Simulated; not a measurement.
## A self-consistent single point of Cu2H3ClO3 (P1, 36 atoms in the cell) with the unnamed code

Method: LDA (PW92), default PAW files made with PBE (plane waves; the unnamed code).

Input as run:

Input for the unnamed code:
```yaml
crystal:
  lattice:
    - [6.122600, 0.000000, 0.000000]
    - [0.000000, 6.834600, 0.000000]
    - [-4.594614, 0.000000, 9.056100]
  atoms:
    - { symbol: Cu, position: [0.492405, 0.494687, 0.495818] }
    - { symbol: Cu, position: [0.499500, 0.008451, 0.001264] }
    - { symbol: Cu, position: [-0.004908, -0.000511, 0.000466] }
    - { symbol: Cu, position: [0.003372, 0.496445, 0.498266] }
    - { symbol: Cu, position: [0.507624, 0.756463, 0.262811] }
    - { symbol: Cu, position: [0.496604, 0.254505, 0.253082] }
    - { symbol: Cu, position: [0.506829, 0.236561, 0.748801] }
    - { symbol: Cu, position: [0.506151, 0.738888, 0.756370] }
    - { symbol: Cl, position: [0.803432, -0.003373, 0.697128] }
    - { symbol: Cl, position: [0.195690, 0.494613, 0.804971] }
    - { symbol: Cl, position: [0.188821, 1.000415, 0.306521] }
    - { symbol: Cl, position: [0.806431, 0.503823, 0.195324] }
    - { symbol: O, position: [0.740925, 0.687698, 0.462778] }
    - { symbol: O, position: [0.261544, 0.197754, 0.044080] }
    - { symbol: O, position: [0.259379, 0.303233, 0.539226] }
    - { symbol: O, position: [0.731072, 0.811876, 0.955295] }
    - { symbol: O, position: [0.648033, 0.011717, 0.228599] }
    - { symbol: O, position: [0.356291, 0.506017, 0.267366] }
    - { symbol: O, position: [0.348806, 1.002022, 0.764687] }
    - { symbol: O, position: [0.644166, 0.490461, 0.725994] }
    - { symbol: O, position: [0.726646, 0.315737, 0.457385] }
    - { symbol: O, position: [0.266094, 0.818562, 0.030369] }
    - { symbol: O, position: [0.266096, 0.689163, 0.538463] }
    - { symbol: O, position: [0.714002, 0.191170, 0.950189] }
    - { symbol: H, position: [0.750392, 0.794819, 0.527761] }
    - { symbol: H, position: [0.246077, 0.294834, 0.970117] }
    - { symbol: H, position: [0.266948, 0.200293, 0.479286] }
    - { symbol: H, position: [0.744679, 0.706341, 0.031413] }
    - { symbol: H, position: [0.755048, 0.213522, 0.527713] }
    - { symbol: H, position: [0.248846, 0.700839, 0.972674] }
    - { symbol: H, position: [0.242486, 0.793422, 0.469536] }
    - { symbol: H, position: [0.763373, 0.302327, 0.033825] }
    - { symbol: H, position: [0.813947, 0.002823, 0.226899] }
    - { symbol: H, position: [0.205226, 0.511903, 0.274036] }
    - { symbol: H, position: [0.201332, 0.985255, 0.781235] }
    - { symbol: H, position: [0.796642, 0.487244, 0.720252] }
basis:
  ecutwfc: 420.0
kpoints:
  mp_grid: { grid: [4, 3, 2] }
hamiltonian:
  xc: lda
  pseudopotentials: { kind: paw }
scf:
  occupations: { method: fermi_dirac, width: 0.1 }
output:
  forces: true
  eigenvalues: true
  stress: true
```

The program printed (abridged):

```
WARN dft: RAYON_NUM_THREADS=1 ignored (pool sized by the plan → 1); use --threads N
Pseudopotentials: kind: paw
Pseudopotential: Cu, paw, valence charge 19
Pseudopotential: Cl, paw, valence charge 7
Pseudopotential: O, paw, valence charge 6
Pseudopotential: H, paw, valence charge 1
Crystal: 36 atoms, lattice volume = 378.957 Å³
Basis set: ecut = 420 eV, 7431 PW (Γ)
Bands: 168, of which v1, the nominal top of the filled ones, is band 132 counted from 1 (131 counted from 0)
Symmetry: 1 space group operations
Space group: P1 (ITA 1), of the structure as read, at distance tolerance 7.2e-5 Å
k-points: 14 of 24 (time reversal used)
PAW frozen core: Cu, regenerated for the run's functional, and the local potential with it
PAW frozen core: Cl, regenerated for the run's functional, and the local potential with it
PAW frozen core: O, regenerated for the run's functional, and the local potential with it
Initial density: superposition of atomic densities (neutral atoms: chi_scale 0, normalization atom), corrected by the library's trained network
Initial wavefunctions: pseudopotential atomic-orbital guess
Eigensolver: davidson
Functional: x = slater, c = lda
SCF iter   1: F=—  HF=-63468.122872 eV  |F-HF|=—  |Δ(HF+E_count)|=         —  Δρ=2.08e-2  dr2=1.46e0  ethr=1.77e-3  ⟨swp⟩=5.5  Hψ=9174  notcnv=0  defer=89
all-band conjugate gradients solve this SCF's bands
preconditioner: auto → LDOS
SCF iter   2: F=—  HF=-63468.178645 eV  |F-HF|=—  |Δ(HF+E_count)|=   5.58e-2  Δρ=2.09e-2  dr2=8.76e-1  ethr=5.53e-4  ⟨swp⟩=2.0  Hψ=4691  notcnv=0  defer=363
SCF iter   3: F=—  HF=-63467.840085 eV  |F-HF|=—  |Δ(HF+E_count)|=   3.39e-1  Δρ=4.32e-3  dr2=6.60e-2  ethr=3.32e-4  ⟨swp⟩=2.2  Hψ=3766  notcnv=0  defer=363
SCF iter   4: F=—  HF=-63467.836797 eV  |F-HF|=—  |Δ(HF+E_count)|=   3.29e-3  Δρ=2.15e-3  dr2=1.22e-2  ethr=2.50e-5  ⟨swp⟩=2.0  Hψ=2432  notcnv=0  defer=363
SCF iter   5: F=—  HF=-63467.835733 eV  |F-HF|=—  |Δ(HF+E_count)|=   1.06e-3  Δρ=1.39e-3  dr2=5.14e-3  ethr=4.63e-6  ⟨swp⟩=2.1  Hψ=2787  notcnv=0  defer=363
SCF iter   6: F=—  HF=-63467.835432 eV  |F-HF|=—  |Δ(HF+E_count)|=   3.01e-4  Δρ=9.55e-4  dr2=2.57e-3  ethr=1.95e-6  ⟨swp⟩=1.0  Hψ=1989  notcnv=0  defer=363
SCF iter   7: F=—  HF=-63467.835185 eV  |F-HF|=—  |Δ(HF+E_count)|=   2.47e-4  Δρ=6.70e-4  dr2=1.44e-3  ethr=9.75e-7  ⟨swp⟩=1.0  Hψ=1989  notcnv=0  defer=363
SCF iter   8: F=—  HF=-63467.835094 eV  |F-HF|=—  |Δ(HF+E_count)|=   9.09e-5  Δρ=5.41e-4  dr2=9.61e-4  ethr=5.46e-7  ⟨swp⟩=1.4  Hψ=2044  notcnv=0  defer=363
SCF iter   9: F=—  HF=-63467.835057 eV  |F-HF|=—  |Δ(HF+E_count)|=   3.65e-5  Δρ=2.58e-4  dr2=2.10e-4  ethr=3.64e-7  ⟨swp⟩=1.5  Hψ=2033  notcnv=0  defer=363
SCF iter  10: F=—  HF=-63467.835042 eV  |F-HF|=—  |Δ(HF+E_count)|=   1.54e-5  Δρ=1.43e-4  dr2=6.57e-5  ethr=7.96e-8  ⟨swp⟩=2.0  Hψ=2285  notcnv=0  defer=363
SCF iter  11: F=—  HF=-63467.835342 eV  |F-HF|=—  |Δ(HF+E_count)|=   2.99e-4  Δρ=6.57e-5  dr2=1.39e-5  ethr=2.49e-8  ⟨swp⟩=1.5  Hψ=2410  notcnv=0  defer=363
SCF iter  12: F=—  HF=-63467.835341 eV  |F-HF|=—  |Δ(HF+E_count)|=   6.75e-7  Δρ=1.52e-5  dr2=6.78e-7  ethr=5.26e-9  ⟨swp⟩=1.5  Hψ=2076  notcnv=0  defer=363
SCF iter  13: F=—  HF=-63467.835341 eV  |F-HF|=—  |Δ(HF+E_count)|=   6.87e-8  Δρ=1.33e-5  dr2=6.08e-7  ethr=2.57e-10  ⟨swp⟩=2.0  Hψ=2887  notcnv=0  defer=363
SCF iter  14: F=—  HF=-63467.835341 eV  |F-HF|=—  |Δ(HF+E_count)|=   2.14e-8  Δρ=8.10e-6  dr2=2.10e-7  ethr=2.30e-10  ⟨swp⟩=1.8  Hψ=2004  notcnv=0  defer=363
SCF iter  15: F=-63467.835341 eV  HF=-63467.835341 eV  |F-HF|=1.01e-7  |Δ(HF+E_count)|=   1.53e-8  Δρ=5.52e-6  dr2=9.76e-8  ethr=3.79e-11  ⟨swp⟩=10.1  Hψ=10379  notcnv=0
SCF 1 converged in 15 iterations: F = -63467.835341 eV  dr2 = 9.76e-8
SCF converged after 15 iterations
Free energy (F): -63467.835341 eV
Harris-Foulkes:  -63467.835341 eV  (|F-HF|=1.01e-7)
Internal energy: -63467.251434 eV  (E = F + TS)
E sigma→0 (E₀):  -63467.543387 eV
Entropy (-TS):   -0.583906 eV (-16.220 meV/atom)
Fermi energy:    5.398862 eV
--- Per-component energies (eV) ---
  E_band       = -4801.665366
  E_kinetic    = 5264.280619
  E_local      = -57566.803568  (includes V_loc(G=0)·N_el)
  E_nonlocal   = 3916.777626
  E_hartree    = 25138.371117
  E_xc         = -2087.321716
  E_vxc        = -2634.598797  (∫ρ·V_xc dr)
  E_paw        = -17020.984670  (= ΣΔE_a)
  E_vpaw       = -4058.057620  (= ΣTr[D̂ρ^β])
  E_aug_tail   = 0.018554  (compensation charges beyond the density's cutoff)
  E_ewald      = -21117.111701
  E_core_change = 5.522305  (= ΣΔE_core)
  E_smearing   = -0.583906  (= −TS)
  E_closure    = -0.000000  (closes the sum)
  Σ components = -63467.835341   (vs F -63467.835341, Δ=0.00e0)
--- Forces (eV/Å), atoms counted from 1 ---
  atom   1  Cu    -0.05915706     0.31238282     0.30430093
  atom   2  Cu    -0.07197753    -0.20608444    -0.13656220
  atom   3  Cu     0.22277488     0.15369335    -0.24984348
  atom   4  Cu    -0.20730537     0.19269140    -0.01186701
  atom   5  Cu     0.17974648     0.47835772    -0.89818002
  atom   6  Cu     0.16622916    -0.10924199    -0.53488796
   [... 25 lines left out ...]
  atom  32  H      0.26369073    -0.97241465    -1.56178776
  atom  33  H     -0.73826728     0.24007262     1.09911032
  atom  34  H     -1.91068337    -0.00857505    -1.02720302
  atom  35  H     -0.27016102     0.33314801    -1.10868234
  atom  36  H      1.72171927     0.06090102     1.02739559
  max |Σ_I F_I| component: 3.95e-5 eV/Å
--- Stress (GPa, compression-positive) ---
       -4.560852      -0.145659       1.176630
       -0.145659      -3.801471      -0.197536
        1.176630      -0.197537      -3.317010
  P = ⅓ Tr σ = -3.8931 GPa (-38.931 kbar)
  The stress holds the Pulay correction. Without it, at fixed plane waves, as pw.x and ABINIT print it: P = -4.5871 GPa
--- Band table (eV; the first three rows and the last of 14) ---
  k-point 0: bands = ["-105.9291", "-105.8846", "-105.8507", "-105.8172", "-105.8089", "-105.7690", "-105.6855", "-105.6362", "-63.9937", "-63.9437", "-63.9006", "-63.8553", "-63.8477", "-63.8129", "-63.8123", "-63.8075", "-63.7648", "-63.7366", [...]
  k-point 1: bands = ["-105.9291", "-105.8846", "-105.8507", "-105.8172", "-105.8089", "-105.7690", "-105.6855", "-105.6362", "-63.9937", "-63.9437", "-63.9006", "-63.8553", "-63.8477", "-63.8129", "-63.8123", "-63.8075", "-63.7648", "-63.7366", [...]
  k-point 2: bands = ["-105.9291", "-105.8846", "-105.8507", "-105.8172", "-105.8089", "-105.7690", "-105.6855", "-105.6362", "-63.9937", "-63.9437", "-63.9006", "-63.8553", "-63.8477", "-63.8129", "-63.8123", "-63.8075", "-63.7648", "-63.7366", [...]
  k-point 13: bands = ["-105.9291", "-105.8846", "-105.8507", "-105.8172", "-105.8089", "-105.7690", "-105.6855", "-105.6362", "-63.9937", "-63.9437", "-63.9006", "-63.8553", "-63.8476", "-63.8129", "-63.8110", "-63.8087", "-63.7648", "-63.7366", [...]
```

The run converged in 15 iterations.

The starting cell comes from a database of published, mostly measured structures (it also holds non-ambient and calculated ones), without a prior relaxation at this level. Its atoms were displaced at random from the sites of space group no. 14. Spin polarisation is off, so a magnetic state, if there is one, cannot be reached. With a pressure of about -4 GPa the cell is away from its equilibrium volume at this level. Forces in this geometry exceed 1 eV/Å. The unnamed code's pressure includes its estimate of the finite-basis (Pulay) stress. Without the estimate this run gives -4.59 GPa. The run gives no clean gap (levels at the Fermi energy touch, overlap or are partly filled at this smearing), which alone does not show that the compound is a metal.

Cost on one core of a shared machine: roughly 80 s.
